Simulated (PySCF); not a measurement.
Gas-phase reaction: 2 CH₃GeH₃ + 2 C₂H₂ (acetylene) ⇌ Ge₂H₆ + 2 C₃H₅ (allyl)

Method: PySCF energies plus ideal-gas RRHO corrections (1 bar). S°(298 K) at PBE0/def2-TZVP differs from the NASA 1993 table for C₃H₅ (allyl) (-17 J/mol/K); whether the harmonic model or the table's entry is off was not settled. † marks an energy on the PBE0/def2-TZVP geometry and frequencies; other levels use their own. MP2 freezes the core. 6-31G* has spherical d functions here. Open shells (unrestricted): C₃H₅ (allyl) (multiplicity 2); the rest are closed-shell singlets. Ge: all electrons, no relativistic terms. MP2 isn't extrapolated to the basis-set limit; its ΔH°(298 K) is -0.3 kJ in def2-SVP and 31.2 kJ in def2-TZVPP. The harmonic model lacks anharmonicity and excited electronic states, which grow with temperature; levels with a mode under 35 cm⁻¹ are left out. Internal rotation in CH₃GeH₃, Ge₂H₆ is treated as a harmonic vibration of one conformer, which makes the entropy rough. Warning, spin contamination: C₃H₅ (allyl) (HF/6-31G*, HF/def2-TZVP†, MP2/def2-SVP†).

ΔH° and ΔS° at 298 K: HF/6-31G* -219 kJ, -120 J/K; HF/def2-TZVP† -172 kJ, -124 J/K; MP2/def2-SVP† 0 kJ, -124 J/K; PBE/def2-TZVP† -107 kJ, -124 J/K; LDA/def2-TZVP† -125 kJ, -124 J/K; ωB97X-V/def2-TZVP† -81 kJ, -124 J/K.

With the heat capacities included, give log10 K (1 bar) at 500, 1000, 1200, 1400, 1800 K from HF/6-31G*, HF/def2-TZVP†, MP2/def2-SVP†, PBE/def2-TZVP†, LDA/def2-TZVP†, ωB97X-V/def2-TZVP†.


```csv
T (K),HF/6-31G*,HF/def2-TZVP†,MP2/def2-SVP†,PBE/def2-TZVP†,LDA/def2-TZVP†,ωB97X-V/def2-TZVP†
500,16.6,11.5,-6.5,4.6,6.5,2.0
1000,5.2,2.3,-6.7,-1.1,-0.2,-2.4
1200,3.3,0.8,-6.7,-2.0,-1.3,-3.1
1400,1.9,-0.2,-6.7,-2.7,-2.0,-3.6
1800,0.2,-1.7,-6.6,-3.6,-3.0,-4.3
```
